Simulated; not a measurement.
A thermal frame of MgSe (rock salt), cell Mg32Se32, begun in the crystal structure [in the run: it stayed crystalline; mean temperature 794 K (target 780 K); density 3.85 g/cm³, volume +9 % from the start crystal's], from MD with PBE, large-core Se at 780 K. Computed with PBE, large-core Se (plane waves, PAW).

- plane-wave cutoff: 420 eV
- k-points: Γ only
- Fermi-Dirac width: 0.067 eV
- spin: not polarised; no spin-orbit coupling

A check of the k-sampling: on the last frame of the same run a denser mesh moved the PBE, large-core Se forces by 0.035 eV/Å rms, the static pressure by -0.25 GPa and the free energy by -23 meV/atom.

```xyz
64
Lattice="11.2540 0.0000 0.0000 0.0000 11.2540 0.0000 0.0000 0.0000 11.2540" Properties=species:S:1:pos:R:3:forces:R:3 pbc="T T T"
Mg   -0.2882   -0.0828    0.1899   0.697   1.036   0.154
Mg   -0.0595    3.1793    3.1541   0.001  -0.479  -0.207
Mg    2.8525    0.0921    2.9797  -1.087   0.382   0.443
Mg    2.4532    3.0795    0.0579   0.310  -0.233   0.451
Se    2.6946    0.2040    0.3767   0.083   0.402  -0.673
Se    2.7654    3.0835    3.1457  -0.153  -0.143  -0.928
Se   -0.1245    0.1198    3.2373   0.029  -0.206  -1.155
Se   -0.2656    3.1736    0.2514   0.701  -0.035   0.142
Mg   -0.0987    0.4462    5.7659   0.281  -0.020   0.368
Mg   -0.3682    3.1974    8.9597  -0.146  -0.057  -0.751
Mg    2.4621    0.3441    8.6530   0.284  -0.572  -0.267
Mg    2.7700    2.9750    5.7050  -0.395  -0.231   0.155
Se    2.6800    0.2084    5.8198  -0.053   0.134  -0.127
Se    2.7090    3.0303    8.5123  -1.658   0.092   0.334
Se   -0.2317    0.6278    8.7654   0.119  -0.931  -0.197
Se   -0.1826    3.1490    5.6905  -0.156  -0.317   0.632
Mg    0.1498    5.8396    0.0235  -0.223   0.083   0.728
Mg   -0.2152    8.4303    2.8240   0.072   0.323   0.350
Mg    2.6800    5.8711    3.1625  -0.130  -0.744  -0.446
Mg    2.7941    8.6398    0.1599   0.774   0.204  -0.481
Se    3.0380    5.9204    0.3276  -0.776  -0.507  -0.548
Se    2.8399    8.4617    2.8349  -0.638   0.606   0.496
Se   -0.0940    5.7465    2.7166   0.212   0.908  -0.013
Se    0.2921    8.7643    0.1174  -0.813  -1.041  -0.211
Mg   -0.0741    6.0673    6.0308   0.035  -0.544  -0.420
Mg    0.0703    8.5422    8.7052   0.274   0.640  -0.490
Mg    2.6946    5.8504    8.5542   0.441   0.479  -0.079
Mg    2.3158    8.5269    5.4458   1.010   0.285   0.709
Se    2.4673    5.7241    5.7592   0.749   0.187   0.343
Se    2.9013    8.7749    8.2040  -0.463  -0.255   0.897
Se    0.1110    5.9982    8.6671  -0.469  -0.870   0.582
Se   -0.0650    8.6280    5.8866  -0.996   0.483   0.000
Mg    5.5164    0.2227    0.4280  -0.156  -0.104  -0.056
Mg    5.4745    2.9826    3.4148  -0.019  -0.226  -0.409
Mg    8.2414    0.2064    3.2737   0.487  -0.024  -0.765
Mg    8.2715    3.0569    0.4379  -0.153   0.005  -0.996
Se    8.4814    0.1630    0.3664  -0.958   0.222  -0.145
Se    8.3542    3.1229    2.8847  -0.291  -0.309   1.241
Se    5.3659    0.3001    3.2540   1.097  -0.364  -0.325
Se    5.5415    2.8233    0.1226  -0.005   0.314   0.185
Mg    5.5078   -0.0910    5.8480  -0.282   0.200  -0.609
Mg    5.0409    3.1578    8.8660   1.998  -0.478  -0.328
Mg    8.1451    0.2983    8.6918   0.077   0.211  -0.037
Mg    8.1365    2.9524    5.8490   0.993   0.282  -0.140
Se    8.4576    0.0526    5.8027  -0.601   0.082   0.360
Se    8.2375    3.1470    8.4602   0.352  -0.282   0.674
Se    5.4721    0.2430    8.2370   0.389  -0.251   1.617
Se    5.6068    3.1080    6.0136  -0.578  -0.073  -0.099
Mg    5.5649    5.6473    0.2826   0.523  -0.045  -0.029
Mg    5.3278    8.4296    3.0121   1.014  -0.035  -0.338
Mg    8.2026    5.9659    2.9579   0.316  -0.704   0.247
Mg    8.1070    8.7611    0.1079   0.324  -0.274   0.214
Se    8.2980    5.9472    0.1244  -0.387  -0.243  -0.263
Se    8.4560    8.4610    2.7635  -0.658   0.909   0.219
Se    5.5025    5.5308    3.1873   0.209   1.113  -0.538
Se    5.5866    8.8560    0.1598  -0.807  -0.156   0.247
Mg    5.4908    5.7156    5.8973   0.056  -0.176  -0.161
Mg    5.7296    8.5150    8.2520  -0.799   0.446   1.030
Mg    8.2651    5.7410    8.6989  -0.072   0.109  -0.266
Mg    8.0059    8.6509    6.0500   0.909  -0.437  -0.726
Se    8.6947    5.8846    5.7811  -1.405   0.297   0.305
Se    8.4377    8.7430    8.6280  -0.183  -0.169   0.237
Se    5.4222    5.7553    8.5666   0.189   0.644   0.270
Se    5.3853    8.3455    5.7051   0.510   0.457  -0.408
```

```
Quantity                                                                                   Result
---------------------------------------------------------------------------  --------------------
free energy on this k-sampling (the code's own zero, frozen cores included)          -144135.0 eV
static pressure (no kinetic part)                                                       -0.48 GPa
rms force component                                                                    0.549 eV/Å
largest force                                                                2.08 eV/Å on atom 42
Kohn-Sham gap at the supercell's Γ point                                                  1.54 eV
```

Static stress tensor (GPa, compression positive):
```
-0.16  -0.06   0.06
-0.06  -1.05   0.15
 0.06   0.15  -0.21
```
